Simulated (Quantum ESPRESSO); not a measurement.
Field gradients of Cs₂CaH₄ from PBE PAW (JTH datasets; density from pw.x of a modified build of Quantum ESPRESSO, gradients reconstructed from it by a script). The input of pw.x:

```
&CONTROL
  calculation = 'scf'
  prefix = 'x'
  pseudo_dir = './pseudo'
  outdir = './out'
  tprnfor = .true.
/
&SYSTEM
  ibrav = 0
  nat = 7
  ntyp = 3
  ecutwfc = 60
  ecutrho = 240
  occupations = 'fixed'
  nbnd = 20
/
&ELECTRONS
  conv_thr = 1e-11
/
ATOMIC_SPECIES
Cs 132.905 Cs.GGA_PBE-JTH.UPF
Ca 40.078 Ca.GGA_PBE-JTH.UPF
H 1.008 H.GGA_PBE-JTH.UPF
CELL_PARAMETERS angstrom
   -2.301555000000     2.301555000000     7.753885000000
    2.301555000000    -2.301555000000     7.753885000000
    2.301555000000     2.301555000000    -7.753885000000
ATOMIC_POSITIONS crystal
Cs     0.648060000000     0.648060000000     0.000000000000
Cs     0.351940000000     0.351940000000     0.000000000000
Ca     0.000000000000     0.000000000000     0.000000000000
H      0.851480000000     0.851480000000     0.000000000000
H      0.148520000000     0.148520000000     0.000000000000
H      0.000000000000     0.500000000000     0.500000000000
H      0.500000000000     0.000000000000     0.500000000000
K_POINTS automatic
7 7 7 0 0 0
```
The geometry is a computed Materials Project entry, not a measured one. It is Cs2CaH4 in I4/mmm; whether this form has been observed was not checked. Stability against distortions was not tested.

Vzz is the sum of three terms, each taken along its main axis: the smooth valence density, the ions (nucleus and frozen core) with the augmentation charges of all other spheres, and the all-electron minus smooth density in the atom's own sphere. The split hangs on the datasets.  Cores are frozen. Against all-electron runs on small test molecules, this scheme's |Vzz| missed by −3 to +1 % on H. Cs, Ca had no test against all-electron runs. Spin–orbit coupling is left out, a limit on Cs.

```tsv
site	smooth valence density	ions and other spheres	own sphere	Vzz (a.u.)
Cs (atoms 1, 2)	-0.010	0.010	(withheld)	(withheld)
Ca (atom 3)	0.041	-0.041	(withheld)	(withheld)
H2 (atoms 6, 7)	-0.296	0.332	(withheld)	(withheld)
```

**Question.** Some entries are withheld; supply them.

**Answer.** 
- Cs (atoms 1, 2), own sphere: -0.033
- Cs (atoms 1, 2), Vzz (a.u.): -0.034
- Ca (atom 3), own sphere: -0.108
- Ca (atom 3), Vzz (a.u.): -0.109
- H2 (atoms 6, 7), own sphere: 0.000
- H2 (atoms 6, 7), Vzz (a.u.): 0.036
